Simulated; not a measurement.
**Quick settings and what they miss: ZrOs (P1, 2 atoms in the cell)**

Self-consistent single point.

```
CELL_PARAMETERS angstrom
      3.27649     0.00000     0.00000
      0.00000     3.27649     0.00000
      0.00000     0.00000     3.27649
ATOMIC_POSITIONS crystal
  Zr 0.49465 0.49335 0.49818
  Os 0.00535 0.00665 0.00182
```

Computed with PBEsol, default PAW files made with PBE (plane waves).

Base settings: basis.ecutwfc = 420 eV; kpoints.mp_grid.grid = 12 12 12; hamiltonian.xc = pbesol; hamiltonian.pseudopotentials = {kind: paw} (the program's default PAW files); scf.occupations.method = cold; scf.occupations.width = 0.2 eV.

Tight run (finer mesh or higher cutoff; not a proven limit): basis.ecutwfc: 420 eV → 590 eV; kpoints.mp_grid.grid: 12 12 12 → 17 17 17; scf.convergence.dr2_threshold: default (1e-07 eV) → 1e-09 eV. It gave Fermi level (on the code's own zero) 19.42 eV; pressure -5.64 GPa; largest force (vector length) 0.400 eV/Å.

Quick runs, as changes from the base:
- A: the base itself
- B: basis.ecutwfc: 420 eV → 335 eV; kpoints.mp_grid.grid: 12 12 12 → 6 6 6; kpoints.mp_grid.shift: default → 0.5 0.5 0.5; scf.convergence.dr2_threshold: default (1e-07 eV) → 0.001 eV
- C: basis.ecutwfc: 420 eV → 210 eV; kpoints.mp_grid.grid: 12 12 12 → 8 8 8; scf.convergence.dr2_threshold: default (1e-07 eV) → 0.0001 eV
- D: basis.ecutwfc: 420 eV → 295 eV; kpoints.mp_grid.grid: 12 12 12 → 8 8 8; kpoints.mp_grid.shift: default → 0.5 0.5 0.5
- E: basis.ecutwfc: 420 eV → 335 eV; kpoints.mp_grid.grid: 12 12 12 → 2 2 2; scf.occupations.width: 0.2 eV → 0.5 eV
- F: basis.ecutwfc: 420 eV → 210 eV; kpoints.mp_grid.grid: 12 12 12 → 4 4 4

Energies are extrapolated to zero smearing width, which holds to low order in the width alone.

The count of work is k-points × plane waves × bands × iterations; it is no time. 

Pressures in the table are the program's without its Pulay estimate, at a fixed set of plane waves; the tight run's value above holds the estimate.

The starting cell comes from a database of computed structures (which also holds hypothetical and non-ambient phases and stackings), without a prior relaxation at this level. Its atoms were displaced at random from the sites of space group no. 221. Spin polarisation is off. In the base run, with a pressure of about -6 GPa the cell is away from its equilibrium volume at this level.

```
run  energy less tight (meV/atom)  pressure less tight (GPa)  largest miss in a force vector (eV/Å)  count of work / tight
---  ----------------------------  -------------------------  -------------------------------------  ---------------------
A                            -1.1                      -0.03                                  0.002                   0.15
B                            12.6                      -0.59                                  0.098                 0.0073
C                          3012.5                    -131.16                                  0.020                  0.016
D                           101.2                      -8.54                                  0.016                  0.033
E                          1109.4                       1.47                                  0.259                 0.0014
F                          3140.9                    -131.07                                  0.021                 0.0031
```

Among the runs at the tight run's level, the energy misses run from 1.1 to 3140.9 meV/atom.

Keys are those of the program.
